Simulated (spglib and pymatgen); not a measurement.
```cif
data_F2Li2O8Si2Sr4
_chemical_formula_sum 'Li2 Sr4 Si2 O8 F2'
_space_group_name_H-M_alt 'P21/m'
_space_group_IT_number 11
_space_group_name_Hall '-P 2yb'
_cell_length_a 6.63821
_cell_length_b 5.46643
_cell_length_c 6.99738
_cell_angle_alpha 90.000
_cell_angle_beta 112.286
_cell_angle_gamma 90.000
loop_
_atom_site_label
_atom_site_type_symbol
_atom_site_symmetry_multiplicity
_atom_site_Wyckoff_symbol
_atom_site_fract_x
_atom_site_fract_y
_atom_site_fract_z
_atom_site_occupancy
Li1 Li 2 e 0.85180 0.25000 0.11920 1
Sr1 Sr 2 e 0.15870 0.75000 0.37350 1
Sr2 Sr 2 e 0.36480 0.25000 0.10160 1
Si1 Si 2 e 0.34530 0.25000 0.66470 1
O1 O 4 f 0.22360 0.00710 0.71130 1
O2 O 2 e 0.33720 0.25000 0.42910 1
O3 O 2 e 0.40420 0.75000 0.15840 1
F1 F 2 a 0.00000 0.00000 0.00000 1
```

**Question.** How many optical modes are there at Γ, of which symmetry, and which show in IR and Raman spectra?

**Answer.** Point group 2/m, 18 atoms in the primitive cell, 54 modes. Γ = 15Ag + 9Bg + 12Au + 18Bu. Acoustic: Au + 2Bu. IR active: 11Au + 16Bu. Raman active: 15Ag + 9Bg. Silent: none. (Labels as in phonopy's character tables, standard setting.)

The structure is the DFT-relaxed one (GGA, GGA+U or r2SCAN) of Materials Project entry mp-556066. Worked out with spglib and pymatgen to 0.01 Å.
